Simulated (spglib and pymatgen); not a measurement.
## EuSiNi$_{2}$Ge: one structure

EuSiNi2Ge: tetragonal, a = 4.0779 Å, b = 4.0779 Å, c = 9.9440 Å, α = 90.00°, β = 90.00°, γ = 90.00°.

Problem. Give the spacings of the planes (130) and (-1 3 -1) and the angle between them.

Solution. d(130) = 1.290 Å, d(-1 3 -1) = 1.279 Å, angle between normals 37.5°; both lie in the zone [-3 1 6].

Problem. Compute d for (1 3 -1) and (212) and their interplanar angle.

Solution. d(1 3 -1) = 1.279 Å, d(212) = 1.712 Å, angle between normals 52.1°; both lie in the zone [7 -4 -5].

Problem. Compute d for (210) and (320) and their interplanar angle.

Solution. d(210) = 1.824 Å, d(320) = 1.131 Å, angle between normals 7.1°; both lie in the zone [001].

The structure is the DFT-relaxed one (GGA, GGA+U or r2SCAN) of Materials Project entry mp-1225155. Analysis: spglib and pymatgen, 0.01 Å.
